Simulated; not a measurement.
A relaxation of cell and atoms of CdS (F-43m, 2 atoms in the cell) with the program.

Level of theory: PBE (plane waves, PAW).

The change in words: atoms on their sites; basis.ecutwfc: 420 eV → 210 eV; relax: default → cell and atoms. Reference geometry:
```xyz
2
Lattice="0.0000 2.8954 2.8954 2.8954 0.0000 2.8954 2.8954 2.8954 0.0000" Properties=species:S:1:pos:R:3 pbc="T T T"
Cd     0.0289     0.0289     0.0289
S      1.4477     1.4477     1.4477
```

Reference input (self-consistent single point, DFT, PBE, plane waves, default PAW files): basis.ecutwfc = 420 eV; kpoints.mp_grid.grid = 7 7 7; hamiltonian.xc = pbe; hamiltonian.pseudopotentials = {kind: paw} (the program's default PAW files); scf.occupations.method = fermi_dirac; scf.occupations.width = 0.02 eV. This run's input differs from it in these lines:

Input for the program:
```diff
@@ -6,6 +6,6 @@
   atoms:
-    - { symbol: Cd, position: [0.004985, 0.004985, 0.004985] }
+    - { symbol: Cd, position: [0.000000, 0.000000, 0.000000] }
     - { symbol: S, position: [0.250000, 0.250000, 0.250000] }
 basis:
-  ecutwfc: 420.0
+  ecutwfc: 210.0
 kpoints:
@@ -21,2 +21,4 @@
     width: 0.02
+relax:
+  cell: {}
 output:
```

Output (repeated stretches shortened):

```
   [... SCF lines of the steps left out ...]
relax step   1: F+E_penalty+E_count = -9148.92458039 eV  Δ(F+E_penalty+E_count) = +0.000e0 eV  max|allowed force component| = 1.665e-16 eV/Å  Δτ_max = 0.0000 Å  P = +3.342 GPa  Ω = 48.549 Å³  (8 SCF iters, dr2 threshold 1.00e-7 eV, accepted)
relax step   2: F+E_penalty+E_count = -9146.26025151 eV  Δ(F+E_penalty+E_count) = +2.664e0 eV  max|allowed force component| = 6.476e-17 eV/Å  Δτ_max = 0.0000 Å  P = -37.370 GPa  Ω = 51.003 Å³  energy of the carried Pulay correction = -2.404e0 eV  (6 [...]
   [... lines left out ...]
relax step 119: F+E_penalty+E_count = -9148.88727857 eV  Δ(F+E_penalty+E_count) = +2.046e-2 eV  max|allowed force component| = 7.401e-17 eV/Å  Δτ_max = 0.0000 Å  P = -0.002 GPa  Ω = 52.806 Å³  energy of the carried Pulay correction = -2.048e-2 eV  [...]
relax step 120: F+E_penalty+E_count = -9148.88727858 eV  Δ(F+E_penalty+E_count) = -5.892e-9 eV  max|allowed force component| = 9.252e-17 eV/Å  Δτ_max = 0.0000 Å  P = +0.317 GPa  Ω = 52.806 Å³  stress off target by 3.17e-1 GPa  SCF on the basis [...]
basis re-selected at this cell: Δ(F+E_penalty+E_count) = -5.892e-9 eV, ΔP = +0.319 GPa vs the last step
   [... lines left out ...]
Free energy (F): -9148.887279 eV
Fermi energy:    6.588537 eV
Error: variable-cell relaxation did not converge after 120 `relax_step` rows, as none of its last 49 fresh-basis SCF(s) at a relaxed cell met both thresholds with a finite energy. The last misses `relax.cell.stress_tol`: largest allowed force component 9.25e-17 eV/Å (`relax.f_tol` 1.00e-2 eV/Å), stress off the target on the free part of the cell 3.17e-1 GPa (`relax.cell.stress_tol` 5.00e-2 GPa), F+E_penalty+E_count -9148.88727858 eV. The closest is row 62, whose structure comes with this error. Larger ratio of force or stress to its threshold at each such SCF whose figures are numbers: 62.373, 65.193, 58.108, 51.068, 41.064, 39.760, 38.001, 33.085, 31.835, 18.806, 18.085, 16.470, [...]
   [... lines left out ...]
to start a new deck from the relaxed geometry:
  cell:  # Å, volume = 52.3400 Å³
    - [-8.174838943528944e-31, 2.96893907675537, 2.96893907675537]
    - [2.96893907675537, -2.3424852342494474e-31, 2.96893907675537]
    - [2.96893907675537, 2.96893907675537, 2.297567407412002e-31]
  atoms:
    - { symbol: Cd, position: [-1.2634110190821883e-31, 1.4044798140439823e-31, 7.10886953000003e-32] }
    - { symbol: S, position: [0.25, 0.25, 0.25] }
```

The relaxation ended unconverged. 

The starting cell has typed, rounded lattice constants, without a prior relaxation at this level. Its lattice was rescaled by up to half a per cent. The cutoff lies below the one recommended for these files.

Cost on one core of a shared machine: roughly 2 min.
